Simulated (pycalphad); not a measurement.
CALPHAD calculation (pycalphad, COST 507 light-alloy database (1999)), 1 atm. The data set is of 1999 and partly superseded. Kinetics are ignored, which matters at the lower temperatures.

Molar enthalpy of Ti-2.82Al (at.%) in equilibrium (SER reference):

```json
[
 {"T (K)": "2100", "H (kJ/mol)": "74.55", "phases": "LIQUID"},
 {"T (K)": "2020", "H (kJ/mol)": "70.88", "phases": "LIQUID"},
 {"T (K)": "1980", "H (kJ/mol)": "69.05", "phases": "LIQUID"},
 {"T (K)": "1940", "H (kJ/mol)": "52.75", "phases": "BCC_A2"},
 {"T (K)": "1900", "H (kJ/mol)": "51.26", "phases": "BCC_A2"},
 {"T (K)": "1860", "H (kJ/mol)": "49.79", "phases": "BCC_A2"},
 {"T (K)": "1780", "H (kJ/mol)": "46.92", "phases": "BCC_A2"},
 {"T (K)": "1700", "H (kJ/mol)": "44.14", "phases": "BCC_A2"},
 {"T (K)": "1620", "H (kJ/mol)": "41.44", "phases": "BCC_A2"},
 {"T (K)": "1540", "H (kJ/mol)": "38.82", "phases": "BCC_A2"},
 {"T (K)": "1460", "H (kJ/mol)": "36.27", "phases": "BCC_A2"},
 {"T (K)": "1380", "H (kJ/mol)": "33.78", "phases": "BCC_A2"},
 {"T (K)": "1300", "H (kJ/mol)": "31.34", "phases": "BCC_A2"},
 {"T (K)": "1220", "H (kJ/mol)": "28.94", "phases": "BCC_A2"},
 {"T (K)": "1140", "H (kJ/mol)": "22.23", "phases": "HCP_A3"},
 {"T (K)": "1060", "H (kJ/mol)": "19.53", "phases": "HCP_A3"},
 {"T (K)": "980", "H (kJ/mol)": "16.89", "phases": "HCP_A3"},
 {"T (K)": "900", "H (kJ/mol)": "14.30", "phases": "HCP_A3"},
 {"T (K)": "820", "H (kJ/mol)": "11.78", "phases": "HCP_A3"},
 {"T (K)": "740", "H (kJ/mol)": "9.31", "phases": "HCP_A3"},
 {"T (K)": "660", "H (kJ/mol)": "6.91", "phases": "HCP_A3"},
 {"T (K)": "580", "H (kJ/mol)": "4.57", "phases": "HCP_A3"},
 {"T (K)": "500", "H (kJ/mol)": "2.29", "phases": "HCP_A3"}
]
```

Cooling from 1980 K to 1940 K, across the freezing range, releases 16.3 kJ/mol, or 345 J/g. The slope is 46 J/(mol K) in the liquid and 37 J/(mol K) just below the solidus, where it includes any heat of precipitation. Liquidus 1951 K, solidus 1949 K. Changes were sought between steps of 40 K, so a narrower field can be missed.

BCC_A2 is bcc; HCP_A3 is hcp.
